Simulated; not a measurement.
# 2H-ScBr2 monolayer in a perpendicular field, part 2 of 2

What dipole does a perpendicular field induce in the 2H-ScBr2 monolayer, and does the gap follow? A positive field points along +c.

Plane-wave DFT, PBE-D3(BJ), built-in PAW (set soft_1); PAW set soft_1.

So far. Step 2 (Relaxation): The lattice constant a goes from 3.737 to 3.644 Å.

### 3. Single point, field 0

A sawtooth potential applies the field, turning back in the middle of the vacuum. With the dipole correction the typed value is the field outside the slab. The induced dipole is small, so the SCF threshold is tight.

The cell differs from the one that the last finished run ended in (c 38.378 → 21.509 Å).

File input.yaml:

```yaml
crystal:
  lattice:
    - [3.6440703647, 0.0, 0.0]
    - [-1.8220351824, 3.155857509, 0.0]
    - [0.0, 0.0, 21.5094750554]
  atoms:
    - { symbol: Br, position: [0.3333333333, 0.6666666667, 0.4184202533], spin: 0.01 }
    - { symbol: Sc, position: [0.0, 0.0, 0.5], spin: 0.54 }
    - { symbol: Br, position: [0.3333333333, 0.6666666667, 0.5815797467], spin: 0.01 }
magnetization:
  spin_polarized: true
kpoints:
  mp_grid: { grid: [12, 12, 1] }
  band_path:
    path: [[0, 0, 0], [0.5, 0, 0], [0.33333333, 0.33333333, 0], [0, 0, 0]]
    npoints: 16
hamiltonian:
  xc: pbe
  dispersion: d3bj
  pseudopotentials: { kind: paw, paw: { folder: soft_1 } }
scf:
  occupations: { method: fermi_dirac, width: 0.02585 }
  convergence: { dr2_threshold: 1.0e-10 }
efield:
  axis: 3
  dipole_correction: true
  ramp_position: 0.97
  ramp_width: 0.06
  amplitude: 0
output:
  dos: { projected: true, e_range: [-6, 5] }
  write_potential: true
  write_density: true
  volumetric_format: npy
  elf: true
```

Started as:

```
> dft run input.yaml --threads 2 --pin off --max-ram 3072MiB --backend cpu --events-out ev --progress --plain --runs-dir out
```

Numbers of over 12 decimals in the logs are rounded to 6 here.

Log:

```text
[...]
Crystal: 3 atoms, lattice volume = 247.363 Å³
Basis set: ecut = 420 eV, 4787 PW (Γ)
Bands: 17, of which v1, the nominal top of the filled ones, is band 13 counted from 1 (12 counted from 0)
Symmetry: 6 space group operations
k-points: 19 of 144 (time reversal used)
[...]
Starting moments: Σ|m| = 0.56 μB on 3 of 3 sites
[...]
SCF iter   1: F=—  HF=-7706.948996 eV  |F-HF|=—  |Δ(HF+E_count)|=         —  Δρ=6.50e-3 (↑6.50e-3 ↓6.32e-3)  dr2=8.36e-1  dr2_m=3.22e-2  M=0.324 μB ∫|m|=0.335 μB  β_m=0.71  ethr=3.10e-3  p=0.000 e·Å  D=2.39e-14 V/Å  ΔV_dip=-0.00 eV  dr2_dipole=2.62e-9  V_vac-E_F(+/−)=4.74/4.74 eV  ⟨swp⟩=8.6  Hψ=4071  notcnv=0
[...]
efield: sawtooth ramp at fractional position 0.9700 (set: `efield.ramp_position`, or a place that a band, a saddle search or an elastic batch's reference lends), width 0.0600; the density the first Hamiltonian is built on has a dipole p = 0.000 e·Å; the dipole correction subtracts the counter field D = 2.39e-14 V/Å, which shifts the + side's vacuum level by -0.00 eV against the − side's; the planar-averaged density in the ramp window peaks in size at 7.4e-7 e/Å³
[...]
SCF iter   2: F=—  HF=-7707.176466 eV  |F-HF|=—  |Δ(HF+E_count)|=   2.27e-1  Δρ=3.49e-3 (↑3.49e-3 ↓3.05e-3)  dr2=1.92e-1  dr2_m=1.98e-3  M=0.417 μB ∫|m|=0.425 μB  β_m=0.42  ethr=3.10e-3  p=0.000 e·Å  D=9.43e-6 V/Å  ΔV_dip=-0.00 eV  dr2_dipole=8.41e-10  V_vac-E_F(+/−)=4.16/4.17 eV  ⟨swp⟩=1.9  Hψ=1108  notcnv=0
density mixer auto → msr1: a metal under ldos (density of states about μ 0.81 of a free-electron gas's, 12 screened modes)
SCF iter   3: F=—  HF=-7707.467051 eV  |F-HF|=—  |Δ(HF+E_count)|=   2.91e-1  Δρ=2.67e-3 (↑1.73e-3 ↓2.67e-3)  dr2=2.29e-2  dr2_m=6.71e-3  M=0.551 μB ∫|m|=0.559 μB  β_m=0.71  ethr=7.68e-4  p=0.000 e·Å  D=1.81e-5 V/Å  ΔV_dip=-0.00 eV  dr2_dipole=5.75e-9  V_vac-E_F(+/−)=3.74/3.74 eV  ⟨swp⟩=2.0  Hψ=1064  notcnv=0
[...]
SCF iter  13: F=-7707.572638 eV  HF=-7707.572638 eV  |F-HF|=4.18e-11  |Δ(HF+E_count)|=  8.37e-11  Δρ=8.61e-8 (↑8.54e-8 ↓8.61e-8)  dr2=8.21e-11  dr2_m=1.23e-11  M=0.999 μB ∫|m|=1.038 μB  ethr=1.00e-12  p=-0.000 e·Å  D=-1.05e-6 V/Å  ΔV_dip=0.00 eV  dr2_dipole=2.23e-11  V_vac-E_F(+/−)=3.87/3.87 eV  ⟨swp⟩=1.1  Hψ=1735  notcnv=0
SCF 1 converged in 13 iterations: F = -7707.572638 eV  dr2 = 8.21e-11
[...]
NSCF: frozen V_eff on 49 k-points
efield: sawtooth ramp at fractional position 0.9700 (kept from the solve that this one continues, or follows in the run), width 0.0600; the density the first Hamiltonian is built on has a dipole p = -0.000 e·Å; the dipole correction subtracts the counter field D = -1.05e-6 V/Å, which shifts the + side's vacuum level by +0.00 eV against the − side's; the planar-averaged density in the ramp window peaks in size at 5.7e-7 e/Å³
SCF converged after 13 iterations
Magnetization: 0.9987 μB (12.9993 up, 12.0007 down)
Absolute magnetization: 1.0386 μB (∫|ρ↑−ρ↓|, with the PAW one-centre terms)
[...]
Per-site moments (μB) at R_I (Å): [(0.00648305, 1.130093), (0.547847, 1.130093), (0.00648296, 1.130093)]
Free energy (F): -7707.572638 eV
[...]
Internal energy: -7707.572452 eV  (E = F + TS)
E sigma→0 (E₀):  -7707.572545 eV
Entropy (-TS):   -0.000186 eV (-0.062 meV/atom)
Fermi energy:    -0.269993 eV
Dipole field:    D = 0.000005 V/Å  (p = 0.000006 e·Å, saw-weighted, corrected)
Work function:   Φ+ = 3.8683 eV   Φ− = 3.8684 eV
Levels:          The Fermi level and band energies are counted from a zero that moves with the ramp; work functions are not
[...]
--- Band table (eV; the first three rows and the last of 38) ---
  k-point 0 ↑: bands = [... 9 lower, -3.9570, -3.5953, -3.5953, -0.3529, 0.7276, 0.7276, 1.2037, 1.2037]
  k-point 1 ↑: bands = [... 9 lower, -3.9707, -3.8062, -3.6718, -0.3977, 0.6945, 0.7504, 1.1598, 1.2787]
  k-point 2 ↑: bands = [... 9 lower, -4.2544, -4.0106, -3.8664, -0.5625, 0.7039, 0.8321, 1.1577, 1.4622]
  k-point 18 ↓: bands = [... 9 lower, -5.5660, -5.3231, -4.3012, 0.6439, 1.7583, 1.9106, 2.3018, 2.4004]
```

It took 20 s on 2 threads of Arm Neoverse V1, shared host; peak memory 0.52 GiB; 40 s of CPU time.

This step gave:

| Quantity | Value |
| --- | --- |
| energy at zero smearing | -7707.5725 eV |
| total moment | 0.9987 μB |
| site moments | 0.006483, 0.5478, 0.006483 μB |
| dipole along the normal | 6.37e-6 e·Å |
| gap along the path | 0.1871 eV |
| ionisation energy, upper face | 3.951 eV |
| electron affinity, upper face | 3.764 eV |
| gap, the smaller of path and mesh | 0.1871 eV |

Running mean over a fixed 2.5 Å (it still follows the layers) of the planar mean; the ramp of the sawtooth is left out. Electron's electrostatic potential energy less the Fermi level against z:

| z (Å) | electron's electrostatic potential energy less the Fermi level (eV) |
| --- | --- |
| 3.0 | 3.87 |
| 3.5 | 3.87 |
| 4.0 | 3.87 |
| 4.5 | 3.87 |
| 5.0 | 3.87 |
| 5.5 | 3.86 |
| 6.0 | 3.84 |
| 6.5 | 3.75 |
| 7.0 | 3.28 |
| 7.5 | 1.51 |
| 8.0 | -1.17 |
| 8.5 | -3.21 |
| 9.0 | -4.85 |
| 9.5 | -7.05 |
| 10.0 | -7.99 |
| 10.5 | -7.00 |
| 11.0 | -6.98 |
| 11.5 | -7.99 |
| 12.0 | -7.09 |
| 12.5 | -4.89 |
| 13.0 | -3.24 |
| 13.5 | -1.22 |
| 14.0 | 1.46 |
| 14.5 | 3.27 |
| 15.0 | 3.75 |
| 15.5 | 3.84 |
| 16.0 | 3.86 |
| 16.5 | 3.87 |
| 17.0 | 3.87 |
| 17.5 | 3.87 |
| 18.0 | 3.87 |
| 18.5 | 3.87 |

The density of states has structure finer than the step of the table below, so its rows give means over 0.2 eV, whole bins alone (the curve runs from -6 to 1.17 eV). Peaks (eV: height): total -5.67: 7.11, -5.39: 7.92, -4.02: 23.0, -0.57: 3.29, 0.45: 3.52, 0.97: 4.61; up -5.94: 2.59, -5.75: 3.71, -5.67: 4.35, -5.50: 5.96, -4.04: 6.73, -0.57: 3.29, 0.97: 4.61; down -5.86: 3.58, -5.39: 7.19, -4.02: 18.2, 0.45: 3.52.

Table of density of states by energy, zero at the Fermi level of the run, which the smearing sets inside the gap; means over each step; values in states/eV a cell:

```csv
energy (eV),total,up,down
-5.8,4.62,1.91,2.70
-5.6,4.50,2.59,1.91
-5.4,5.48,2.19,3.28
-5.2,1.67,0.857,0.817
-5.0,2.00,1.02,0.982
-4.8,2.30,1.17,1.14
-4.6,2.91,1.50,1.41
-4.4,4.02,2.11,1.92
-4.2,5.53,2.84,2.69
-4.0,9.89,4.36,5.53
-3.8,4.22,1.97,2.25
-3.6,1.95,0.732,1.22
-3.4,0.780,0.338,0.442
-3.2,0.00326,0,0.00326
-3.0,0,0,0
-2.8,0,0,0
-2.6,0,0,0
-2.4,0,0,0
-2.2,0,0,0
-2.0,0,0,0
-1.8,0,0,0
-1.6,0,0,0
-1.4,0,0,0
-1.2,0,0,0
-1.0,0.0314,0.0314,0
-0.8,1.12,1.12,0
-0.6,1.94,1.94,0
-0.4,1.20,1.20,0
-0.2,0.735,0.735,0
0.0,0.0385,0.0266,0.0119
0.2,1.09,0,1.09
0.4,1.99,0,1.99
0.6,1.37,0,1.37
0.8,0.646,0,0.646
1.0,2.03,2.03,0.00395
```

Projected DOS per atom over height of the atomic layer and energy from the Fermi level. Layers: Br Sc Br from below.

Ten even steps from '_' (0.00 states/eV) to '@' (3.09 states/eV), each cell a mean:
```
__==__
__::__
__++__
__..__
__::__
__==__
__..__
______
______
______
______
______
______
______
::__::
@@..@@
@@..@@
==..==
--__--
::__::
##..##
**..**
```
Columns: height of the atomic layer (Å) from 9 to 12.5; rows upwards: energy from the Fermi level (eV) from -5.96 to 1.15.

Projected DOS per atom, spin up over height of the atomic layer and energy from the Fermi level. Layers: Br Sc Br from below.

Values in states/eV, 22 rows by 3 columns, each cell a mean:
```
0.13 1.40 0.13
0.00 0.00 0.00
0.00 0.00 0.00
0.00 0.05 0.00
0.04 0.76 0.04
0.06 1.45 0.06
0.02 0.36 0.02
0.00 0.00 0.00
0.00 0.00 0.00
0.00 0.00 0.00
0.00 0.00 0.00
0.00 0.00 0.00
0.00 0.00 0.00
0.02 0.01 0.02
0.31 0.08 0.31
1.33 0.24 1.33
1.69 0.32 1.69
0.74 0.18 0.74
0.51 0.11 0.51
0.38 0.09 0.38
1.12 0.31 1.12
0.88 0.26 0.88
```
Columns: height of the atomic layer (Å) from 9 to 12.5; rows upwards: energy from the Fermi level (eV) from -5.96 to 1.15.

Projected DOS per atom, spin down over height of the atomic layer and energy from the Fermi level. Layers: Br Sc Br from below.

Ten even steps from '0' (0.00 states/eV) to '9' (1.67 states/eV), each cell a mean:
```
000
050
090
010
000
000
000
000
000
000
000
000
000
000
202
919
818
404
303
303
717
626
```
Columns: height of the atomic layer (Å) from 9 to 12.5; rows upwards: energy from the Fermi level (eV) from -5.96 to 1.15.

Deep bands are left out, so band numbers here count from the lowest band kept and differ from the log's. Electronic bands along the path, in eV, zero at the Fermi level of the run, which the smearing sets inside the gap; # counts the bands kept:

```
  point  up #7  up #8  up #9  up #10  down #7  down #8  down #9  down #10
      Γ  -0.08   1.00   1.00    1.47     0.76     1.65     1.65      1.73
halfway  -0.55   1.12   1.26    1.54     0.42     1.78     1.79      1.93
      M  -0.92   1.71   1.75    1.92     0.10     2.19     2.44      2.48
halfway  -0.53   1.43   1.88    2.06     0.49     2.25     2.30      2.46
      K  -0.13   1.16   1.94    1.96     0.91     2.03     2.18      2.57
halfway  -0.53   1.01   1.50    1.61     0.47     1.65     1.86      2.21
      Γ  -0.08   1.00   1.00    1.47     0.76     1.65     1.65      1.73
```

Spin density in the ca plane at fractional y = 0.667, with atoms of Br within 0.2 Å of it.

Values in units of 1e-2 e/Å³, 6 rows by 16 columns, each cell a mean:
```
 0.0  0.0  0.0  0.0  0.0  0.0  0.1  0.3  3.4  4.8  0.5  0.1  0.0  0.0  0.0  0.0
 0.0  0.0  0.0  0.0  0.0  0.0  0.1  0.3  2.9  4.1  0.4  0.1  0.0  0.0  0.0  0.0
 0.0  0.0  0.0  0.0  0.0  0.0  0.2  0.0  1.0  1.4  0.0  0.2  0.1  0.0  0.0  0.0
 0.0  0.0  0.0  0.0  0.0  0.1  0.4 -0.2 -0.2  0.0 -0.3  0.4  0.1  0.0  0.0  0.0
 0.0  0.0  0.0  0.0  0.0  0.1  0.3 -0.2  0.0  0.3 -0.3  0.3  0.1  0.0  0.0  0.0
 0.0  0.0  0.0  0.0  0.0  0.0  0.1  0.1  1.6  2.2  0.2  0.1  0.0  0.0  0.0  0.0
```
Columns run along c (16.0 Å, from fractional 0.09 to 0.83 of the cell), rows up along a (3.6 Å). Atoms in or near the plane, at fractional coordinates: Br at (0.42, 0.33), Br at (0.58, 0.33).

ELF in the ca plane at fractional y = 0.667, with atoms of Br within 0.2 Å of it. It is the smooth field of the valence electrons, not physical close to the nuclei.

Values, 6 rows by 16 columns, each cell a mean:
```
0.00 0.00 0.00 0.00 0.00 0.01 0.12 0.21 0.11 0.13 0.20 0.15 0.02 0.00 0.00 0.00
0.00 0.00 0.00 0.00 0.00 0.05 0.28 0.42 0.14 0.13 0.38 0.33 0.08 0.00 0.00 0.00
0.00 0.00 0.00 0.00 0.02 0.30 0.79 0.83 0.44 0.31 0.82 0.82 0.41 0.04 0.00 0.00
0.00 0.00 0.00 0.00 0.04 0.46 0.82 0.33 0.58 0.44 0.45 0.70 0.59 0.08 0.00 0.00
0.00 0.00 0.00 0.00 0.04 0.43 0.84 0.52 0.57 0.42 0.60 0.77 0.56 0.07 0.00 0.00
0.00 0.00 0.00 0.00 0.01 0.21 0.69 0.80 0.34 0.22 0.77 0.75 0.30 0.02 0.00 0.00
```
Columns run along c (16.0 Å, from fractional 0.09 to 0.83 of the cell), rows up along a (3.6 Å). Atoms in or near the plane, at fractional coordinates: Br at (0.42, 0.33), Br at (0.58, 0.33).

Electrostatic potential energy in the ca plane at fractional y = 0.667, with atoms of Br within 0.2 Å of it. With pseudopotentials it is smooth inside the atoms' cores, unlike the true potential.

Ten even steps from '0' (-56 eV) to '9' (4 eV), each cell a mean:
```
99999999999999999999999888899999999999999999
99999999999999999999999877899999999999999999
99999999999999999999999888899999999999999999
99999999999999999998889988898889999999999999
99999999999999999963358999985336899999999999
99999999999999999830016899961002799999999999
99999999999999999720005899860001799999999999
99999999999999999830017999972003899999999999
99999999999999999975468999986447999999999999
99999999999999999998889888898889999999999999
```
Columns run along c (16.0 Å, from fractional 0.09 to 0.83 of the cell; values clipped at the 3rd and 97th percentile), rows up along a (3.6 Å). Atoms in or near the plane, at fractional coordinates: Br at (0.42, 0.33), Br at (0.58, 0.33).

The gap is 0.19 eV, with the valence edge 3.95 eV and the conduction edge 3.76 eV under the upper vacuum level.

### 4. Single point, field 0.1 V/Å

input.yaml, as its differences from that of step 3:

```diff
@@ -26,7 +26,6 @@
   dipole_correction: true
-  ramp_position: 0.97
-  ramp_width: 0.06
-  amplitude: 0
+  ramp_position: 0.9489
+  ramp_width: 0.1023
+  amplitude: 0.1
 output:
-  dos: { projected: true, e_range: [-6, 5] }
   write_potential: true
@@ -34,2 +33 @@
   volumetric_format: npy
-  elf: true
```

Log:

```text
[...]
Crystal: 3 atoms, lattice volume = 247.363 Å³
Basis set: ecut = 420 eV, 4787 PW (Γ)
Bands: 17, of which v1, the nominal top of the filled ones, is band 13 counted from 1 (12 counted from 0)
Symmetry: 6 space group operations
k-points: 19 of 144 (time reversal used)
[...]
Starting moments: Σ|m| = 0.56 μB on 3 of 3 sites
[...]
k-point 0 ↑: bands = [... 9 lower, -3.9588, -3.5946, -3.5946, -0.3536, 0.7271, 0.7271, 1.2032, 1.2032]
  k-point 1 ↑: bands = [... 9 lower, -3.9728, -3.8056, -3.6707, -0.3983, 0.6938, 0.7499, 1.1591, 1.2782]
  k-point 2 ↑: bands = [... 9 lower, -4.2544, -4.0144, -3.8636, -0.5630, 0.7031, 0.8316, 1.1570, 1.4617]
  k-point 18 ↓: bands = [... 9 lower, -5.5671, -5.3227, -4.3011, 0.6434, 1.7577, 1.9099, 2.3010, 2.4001]
[key lines of the parts left out:]
SCF converged after 14 iterations
Magnetization: 0.9987 μB (12.9993 up, 12.0007 down)
Free energy (F): -7707.574258 eV
Fermi energy:    -0.270554 eV
Dipole field:    D = 0.023709 V/Å  (p = 0.032411 e·Å, saw-weighted, corrected)
```

Elapsed: 22 s, on 2 threads; peak memory 0.53 GiB; 43 s of CPU time.

The dipole is 0.0324 e·Å, and the gap 0.187 eV.

### 5. Single point, field -0.1 V/Å

input.yaml, as its differences from that of step 4:

```diff
@@ -28,3 +28,3 @@
   ramp_width: 0.1023
-  amplitude: 0.1
+  amplitude: -0.1
 output:
```

Log:

```text
[...]
Crystal: 3 atoms, lattice volume = 247.363 Å³
Basis set: ecut = 420 eV, 4787 PW (Γ)
Bands: 17, of which v1, the nominal top of the filled ones, is band 13 counted from 1 (12 counted from 0)
Symmetry: 6 space group operations
k-points: 19 of 144 (time reversal used)
[...]
Starting moments: Σ|m| = 0.56 μB on 3 of 3 sites
[...]
k-point 0 ↑: bands = [... 9 lower, -3.9587, -3.5944, -3.5944, -0.3534, 0.7272, 0.7272, 1.2034, 1.2034]
  k-point 1 ↑: bands = [... 9 lower, -3.9726, -3.8055, -3.6706, -0.3981, 0.6939, 0.7501, 1.1592, 1.2784]
  k-point 2 ↑: bands = [... 9 lower, -4.2543, -4.0142, -3.8635, -0.5628, 0.7032, 0.8317, 1.1571, 1.4619]
  k-point 18 ↓: bands = [... 9 lower, -5.5669, -5.3226, -4.3010, 0.6436, 1.7579, 1.9101, 2.3012, 2.4002]
[key lines of the parts left out:]
SCF converged after 14 iterations
Magnetization: 0.9987 μB (12.9993 up, 12.0007 down)
Free energy (F): -7707.574258 eV
Fermi energy:    -0.270390 eV
Dipole field:    D = -0.023709 V/Å  (p = -0.032411 e·Å, saw-weighted, corrected)
```

Wall time 23 s (2 threads); peak memory 0.53 GiB; 44 s of CPU time.

The dipole is -0.0324 e·Å, and the gap 0.187 eV.

### 6. Response, atoms held

This step: plane-wave DFT, PBE-D3(BJ), built-in PAW (set soft_1); response to a field along the normal, atoms held; PAW set soft_1.

The dipoles give the slope, and the difference of two potentials shows where the field is screened.

This step gave:

- equivalent conductor thickness p/(ε₀AE): 5.100 Å
- distance between the outer atoms: 3.509 Å

Dipole of the cell against applied field:

```
applied field (V/Å)  dipole of the cell (e·Å)
            -0.1000                   -0.0324
             0.0000                    6.4e-6
             0.1000                    0.0324
```

The total moment stays at 0.999 μB for applied field from -0.1 to 0.1 V/Å.

Local field over the applied field, running mean. From the potentials at -0.1 and 0.1 V/Å; running mean over 2.5 Å. The local field over applied field by z:

z (Å), local field over applied field and a bar from the least value:
```
      4.5      0.999 ##############################
      5.0      0.997 ##############################
      5.5      0.991 ##############################
      6.0      0.974 #############################
      6.5      0.929 ############################
      7.0      0.831 ########################
      7.5      0.679 ###################
      8.0      0.506 #############
      8.5      0.335 #######
      9.0      0.209 ##
      9.5      0.152 
     10.0      0.149 
     10.5      0.156 
     11.0      0.156 
     11.5      0.149 
     12.0      0.151 
     12.5      0.207 ##
     13.0      0.332 ######
     13.5      0.503 #############
     14.0      0.676 ###################
     14.5      0.829 ########################
     15.0      0.928 ###########################
     15.5      0.974 #############################
     16.0      0.991 ##############################
     16.5      0.997 ##############################
     17.0      0.999 ##############################
```

Electrons, planar mean, per unit field. Induced electron density against z:

```
z (Å)  induced electron density (e/Å³ per V/Å)
  4.5                                   4.0e-6
  5.0                                   1.2e-5
  5.5                                   3.6e-5
  6.0                                   1.1e-4
  6.5                                   3.3e-4
  7.0                                   9.3e-4
  7.5                                  0.00225
  8.0                                  0.00362
  8.5                                  0.00212
  9.0                                   9.0e-4
  9.5                                  -8.2e-5
 10.0                                 -0.00156
 10.5                                  -8.5e-5
 11.0                                   7.0e-5
 11.5                                  0.00157
 12.0                                   1.2e-4
 12.5                                  -9.0e-4
 13.0                                 -0.00207
 13.5                                 -0.00363
 14.0                                 -0.00229
 14.5                                  -9.4e-4
 15.0                                  -3.4e-4
 15.5                                  -1.1e-4
 16.0                                  -3.7e-5
 16.5                                  -1.2e-5
 17.0                                  -4.1e-6
```

By hand: between -0.1 and 0.1 V/Å the dipole changes by 0.06482 e·Å, a slope of 0.3241 e·Å²/V. A perfect conductor of thickness t has p = ε₀AEt, so t = 180.95 × 0.3241 / 11.500 = 5.10 Å (e/ε₀ = 180.95 V·Å, A in Å²).

The induced dipole is that of a conductor 5.10 Å thick.

### 7. What came out

```yaml
gap_without_field: 0.187 eV
ionisation_energy_upper_face: 3.95 eV
electron_affinity_upper_face: 3.76 eV
equivalent_conductor_thickness_atoms_held: 5.10 Å
```

In words: The induced dipole equals that of a perfect conductor 5.10 Å thick, while the outer atoms lie 3.51 Å apart; an out-of-plane ε follows only once a thickness t is chosen, by 1 − 1/ε = 5.10 Å / t. The gap stays within 0.01 eV of 0.19 eV over the fields run, up to 0.1 V/Å in size. Semilocal functionals give gaps that are too small, and excitons are not included. The magnetic order is the one reached from the typed start; other orders were not compared. Spin-orbit coupling is left out.

[Logs are printed without paths, hosts, clocks, repeated set-up lines and the standing remarks that a program may print on its own settings, such as how far it seeks lower states.]

[Hosts, paths, dates, database ids (printed as entryN), source tags and the programs' standing remarks are cut or masked in the printed files.]

[Maps of the electrostatic potential energy from the program leave out the sawtooth potential of an applied field or a dipole correction, so their vacuum need not be flat; planar profiles and work functions include it.]
